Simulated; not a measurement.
Job for the program: R-PBE/def2-TZVPPD on PH3 (SMILES P) with ghost functions, monomers drawn apart or pushed together. Files ending in .json are basis or fitting sets from the Basis Set Exchange.

Input for the program:
```yaml
crystal:
  periodic: [false, false, false]
  atoms:
    - {symbol: P, position_ang: [-0.02075330, 0.37376315, 4.99911977]}
    - {symbol: H, position_ang: [-0.46491421, -0.95023466, 4.75237899]}
    - {symbol: H, position_ang: [-0.40131278, 0.34170825, 6.36541154]}
    - {symbol: H, position_ang: [-1.24539937, 0.95293573, 4.57967872]}
basis:
  gaussian:
    orbitals: def2-TZVPPD.json
    ghost_atoms:
      - {symbol: C, position_ang: [0.56978863, 0.14603393, -0.28144943]}
      - {symbol: O, position_ang: [-0.40381735, -0.22056000, 0.14747650]}
hamiltonian:
  xc: {name: PBE}
scf: {lower_state_search: off}
```

### Question
Give the final energy of this run.

### Answer
-342.9841 hartree.
